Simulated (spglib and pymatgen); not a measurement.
# LaGa₂Pt₃ structure problem

Space group P6/mmm (No. 191); a = b = 5.6279 Å, c = 4.0059 Å, α = β = 90.00°, γ = 120.00°

```
atom  site  symmetry       x       y       z
----  ----  --------  ------  ------  ------
La      1a     6/mmm  0.0000  0.0000  0.0000
Ga      2c      -6m2  0.3333  0.6667  0.0000
Pt      3g       mmm  0.5000  0.5000  0.5000
```

Q: Which lines does a powder of this crystal give with Cu Kα radiation (λ = 1.54184 Å)?

A: Simulated powder pattern, Cu Kα, λ = 1.54184 Å (kinematic, ideal powder, no thermal factors, no anomalous dispersion; the 30 strongest lines at most, above 1 %, up to 2θ = 90°):

```tsv
2θ (°)	d (Å)	I/Imax (%)	hkl
18.20	4.874	24	(1 0 -1 0)
22.19	4.006	26	(0001)
28.85	3.095	59	(1 0 -1 1)
31.80	2.814	2.6	(1 1 -2 0)
36.88	2.437	100	(2 0 -2 0)
39.12	2.303	92	(1 1 -2 1)
43.47	2.082	85	(2 0 -2 1)
45.27	2.003	34	(0002)
49.18	1.853	4.0	(1 0 -1 2)
49.48	1.842	3.9	(2 1 -3 0)
54.85	1.674	20	(2 1 -3 1)
59.76	1.547	50	(2 0 -2 2)
61.60	1.506	24	(3 0 -3 1)
66.45	1.407	32	(2 2 -4 0)
69.30	1.356	2.9	(2 1 -3 2)
69.54	1.352	1.4	(3 1 -4 0)
70.53	1.335	1.3	(0003)
71.01	1.327	7.4	(2 2 -4 1)
73.54	1.288	4.4	(1 0 -1 3)
74.01	1.281	8.6	(3 1 -4 1)
78.50	1.218	12	(4 0 -4 0)
79.44	1.206	12	(1 1 -2 3)
82.34	1.171	14	(2 0 -2 3)
82.80	1.166	14	(4 0 -4 1)
84.07	1.151	35	(2 2 -4 2)
86.95	1.120	1.6	(3 1 -4 2)
```

Coordinates from mp-1223084 of the Materials Project (computed, not measured). By spglib and pymatgen, symprec 0.01 Å.
